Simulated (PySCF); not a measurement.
Gas-phase reaction: B2O + 2 O ⇌ B2O3

Energies from PySCF (xtb for GFN2), thermal terms from the rigid-rotor harmonic-oscillator model, ideal gas at 1 bar. The comparison is the NASA 1993 polynomial table, which mixes measured and estimated data. After a fit of one offset per element over all species, the range-separated, M06-2X, PBE0/def2-QZVP and CCSD(T)/def2-TZVPP enthalpies, where run, lie to one side of the table for B2O (+77 kJ/mol): a fault of the table's entry, another state or a shared error of the levels is possible; this was not checked at source. † marks an energy on the PBE0/def2-TZVP geometry and frequencies; other levels use their own. Open shells (unrestricted): O (multiplicity 3); the rest are closed-shell singlets. GFN2 has no spin-polarisation term. Spin-orbit splitting is ignored; it lowers the true energy and changes the entropy of O. For this reaction the table lies outside the span of B3LYP, CCSD(T), M06-2X, MP2, PBE0, r2SCAN, ωB97M-V, ωB97X-V in their largest bases here; which side is off was not settled. Strong static correlation: B2O. The table's entry may be an old estimate for B2O, B2O3 (not checked at source). Warning, point group unlike the PBE0 one: B2O3 (GFN2-xTB).

r2SCAN/def2-TZVP† gives ΔH°(298 K) = -1544.2 kJ.

What does GFN2-xTB give, and where does the table lie?

GFN2-xTB: -2380.1 kJ. Table: -1430.5 kJ.
